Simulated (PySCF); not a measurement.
Gas-phase reaction: BHF2 + 2 HF ⇌ BH3 + 4 F

Computed with PySCF and rigid-rotor harmonic-oscillator thermochemistry at 1 bar. 'Table' is the NASA 1993 thermochemical table (part measured, part estimated). † marks an energy on the PBE0/def2-TZVP geometry and frequencies; other levels use their own. 6-31G* has spherical d functions here. Open shells (unrestricted): F (multiplicity 2); the rest are closed-shell singlets. Spin-orbit splitting is ignored; it lowers the true energy and changes the entropy of F. B3LYP is the form with VWN-RPA correlation. The table's entry may be an old estimate for BHF2, BH3 (not checked at source).

r2SCAN/def2-TZVP† gives ΔH°(298 K) = 1663.6 kJ.

### Question
What does B3LYP/6-31G* give, and where does the table lie?

### Answer
B3LYP/6-31G*: 1577.1 kJ. Table: 1703.2 kJ.
